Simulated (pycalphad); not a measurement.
CALPHAD calculation (pycalphad, COST 507 light-alloy database (1999)), 1 atm. The data set is of 1999 and partly superseded. Kinetics are ignored, which matters at the lower temperatures.

Question: How does the equilibrium phase assembly of Ti-3.544Mo (wt.%) change on cooling from 2577 °C to 257 °C?

Answer: 
```
T (°C)     phases above     phases below
------  ---------------  ---------------
1680.5           LIQUID  BCC_A2 + LIQUID
1677.3  BCC_A2 + LIQUID           BCC_A2
840.5            BCC_A2  BCC_A2 + HCP_A3
```
Changes were sought between steps of 40 K, so a narrower field can be missed.

BCC_A2 is bcc; HCP_A3 is hcp.
